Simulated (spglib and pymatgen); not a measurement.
Y₃CuSiS₇ structure problem

An unreduced description of a crystal follows.

```yaml
crystal:
  lattice:
    - [-0.60918, 9.83581, -1.18808]
    - [-3.88140, 9.07583, -5.80196]
    - [-10.60001, 4.32135, -0.25390]
  atoms:
    - { symbol: Cu, position: [0.27983, 0.63620, 0.78641] }
    - { symbol: Cu, position: [0.77983, 0.13620, 0.78641] }
    - { symbol: S, position: [0.20446, 0.04491, 0.11975] }
    - { symbol: S, position: [0.64204, 0.38112, 0.26339] }
    - { symbol: S, position: [0.58095, 0.75097, 0.89354] }
    - { symbol: S, position: [0.05347, 0.95600, 0.95051] }
    - { symbol: S, position: [0.37113, 0.21158, 0.45308] }
    - { symbol: S, position: [0.97382, 0.83508, 0.30943] }
    - { symbol: S, position: [0.46003, 0.71354, 0.69297] }
    - { symbol: S, position: [0.03839, 0.78420, 0.62231] }
    - { symbol: S, position: [0.70249, 0.37764, 0.52887] }
    - { symbol: S, position: [0.63184, 0.02666, 0.87985] }
    - { symbol: S, position: [0.95081, 0.44221, 0.20230] }
    - { symbol: S, position: [0.38938, 0.36256, 0.04395] }
    - { symbol: S, position: [0.66506, 0.77399, 0.37052] }
    - { symbol: S, position: [0.03492, 0.46523, 0.67928] }
    - { symbol: Si, position: [0.74130, 0.84141, 0.45308] }
    - { symbol: Si, position: [0.57463, 0.67474, 0.11975] }
    - { symbol: Y, position: [0.19216, 0.95270, 0.42943] }
    - { symbol: Y, position: [0.09149, 0.46757, 0.91456] }
    - { symbol: Y, position: [0.94846, 0.73874, 0.14339] }
    - { symbol: Y, position: [0.67729, 0.36689, 0.01524] }
    - { symbol: Y, position: [0.04914, 0.22387, 0.65826] }
    - { symbol: Y, position: [0.46334, 0.32455, 0.55758] }
```

Task: Find the space group, the conventional cell and the occupied Wyckoff positions.

Result: Hexagonal, point group 6, Pearson symbol hP24; the primitive cell holds 24 atoms. Sites, in one of the equivalent choices of origin:

Space group P6₃ (No. 173); a = b = 9.9260 Å, c = 5.7073 Å, α = β = 90.00°, γ = 120.00°

```
atom  site  symmetry       x       y       z
----  ----  --------  ------  ------  ------
Y       6c         1  0.3570  0.2288  0.2432
Si      2b       3..  0.3333  0.6667  0.3309
Cu      2a       3..  0.0000  0.0000  0.2027
S       6c         1  0.0934  0.2575  0.2188
S       6c         1  0.1071  0.5841  0.4808
S       2b       3..  0.6667  0.3333  0.4607
```

Structure: Materials Project mp-561173, relaxed with DFT. By spglib and pymatgen, symprec 0.01 Å.
